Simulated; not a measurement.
Mo, cell Mo48, first heated far above this temperature, then brought to it [in the run: it was liquid; mean temperature 3008 K (target 3130 K); density 8.50 g/cm³, volume +4 % from the start cell's; mean pressure -3.3 GPa against a target of 0; one k-point, which a denser mesh shifts by 0.0 GPa in pressure and 0.07 eV/Å in forces].  Bonds are counted up to Mo-Mo 3.98 Å.

### Question
What distribution of Mo-Mo-Mo angles does the program with PBE give?

### Answer
mean 95°, standard deviation 35°.
```json
[
 {"angle (°)": "1.5", "p (1/°)": "0.0000"},
 {"angle (°)": "4.5", "p (1/°)": "0.0000"},
 {"angle (°)": "7.5", "p (1/°)": "0.0000"},
 {"angle (°)": "10.5", "p (1/°)": "0.0000"},
 {"angle (°)": "13.5", "p (1/°)": "0.0000"},
 {"angle (°)": "16.5", "p (1/°)": "0.0000"},
 {"angle (°)": "19.5", "p (1/°)": "0.0000"},
 {"angle (°)": "22.5", "p (1/°)": "0.0000"},
 {"angle (°)": "25.5", "p (1/°)": "0.0000"},
 {"angle (°)": "28.5", "p (1/°)": "0.0000"},
 {"angle (°)": "31.5", "p (1/°)": "0.0001"},
 {"angle (°)": "34.5", "p (1/°)": "0.0005"},
 {"angle (°)": "37.5", "p (1/°)": "0.0018"},
 {"angle (°)": "40.5", "p (1/°)": "0.0040"},
 {"angle (°)": "43.5", "p (1/°)": "0.0067"},
 {"angle (°)": "46.5", "p (1/°)": "0.0093"},
 {"angle (°)": "49.5", "p (1/°)": "0.0114"},
 {"angle (°)": "52.5", "p (1/°)": "0.0123"},
 {"angle (°)": "55.5", "p (1/°)": "0.0126"},
 {"angle (°)": "58.5", "p (1/°)": "0.0120"},
 {"angle (°)": "61.5", "p (1/°)": "0.0109"},
 {"angle (°)": "64.5", "p (1/°)": "0.0098"},
 {"angle (°)": "67.5", "p (1/°)": "0.0088"},
 {"angle (°)": "70.5", "p (1/°)": "0.0079"},
 {"angle (°)": "73.5", "p (1/°)": "0.0074"},
 {"angle (°)": "76.5", "p (1/°)": "0.0071"},
 {"angle (°)": "79.5", "p (1/°)": "0.0069"},
 {"angle (°)": "82.5", "p (1/°)": "0.0070"},
 {"angle (°)": "85.5", "p (1/°)": "0.0072"},
 {"angle (°)": "88.5", "p (1/°)": "0.0078"},
 {"angle (°)": "91.5", "p (1/°)": "0.0084"},
 {"angle (°)": "94.5", "p (1/°)": "0.0090"},
 {"angle (°)": "97.5", "p (1/°)": "0.0096"},
 {"angle (°)": "100.5", "p (1/°)": "0.0100"},
 {"angle (°)": "103.5", "p (1/°)": "0.0101"},
 {"angle (°)": "106.5", "p (1/°)": "0.0102"},
 {"angle (°)": "109.5", "p (1/°)": "0.0098"},
 {"angle (°)": "112.5", "p (1/°)": "0.0097"},
 {"angle (°)": "115.5", "p (1/°)": "0.0090"},
 {"angle (°)": "118.5", "p (1/°)": "0.0086"},
 {"angle (°)": "121.5", "p (1/°)": "0.0080"},
 {"angle (°)": "124.5", "p (1/°)": "0.0076"},
 {"angle (°)": "127.5", "p (1/°)": "0.0071"},
 {"angle (°)": "130.5", "p (1/°)": "0.0068"},
 {"angle (°)": "133.5", "p (1/°)": "0.0064"},
 {"angle (°)": "136.5", "p (1/°)": "0.0061"},
 {"angle (°)": "139.5", "p (1/°)": "0.0057"},
 {"angle (°)": "142.5", "p (1/°)": "0.0054"},
 {"angle (°)": "145.5", "p (1/°)": "0.0051"},
 {"angle (°)": "148.5", "p (1/°)": "0.0047"},
 {"angle (°)": "151.5", "p (1/°)": "0.0044"},
 {"angle (°)": "154.5", "p (1/°)": "0.0042"},
 {"angle (°)": "157.5", "p (1/°)": "0.0036"},
 {"angle (°)": "160.5", "p (1/°)": "0.0032"},
 {"angle (°)": "163.5", "p (1/°)": "0.0027"},
 {"angle (°)": "166.5", "p (1/°)": "0.0023"},
 {"angle (°)": "169.5", "p (1/°)": "0.0018"},
 {"angle (°)": "172.5", "p (1/°)": "0.0013"},
 {"angle (°)": "175.5", "p (1/°)": "0.0008"},
 {"angle (°)": "178.5", "p (1/°)": "0.0003"}
]
```
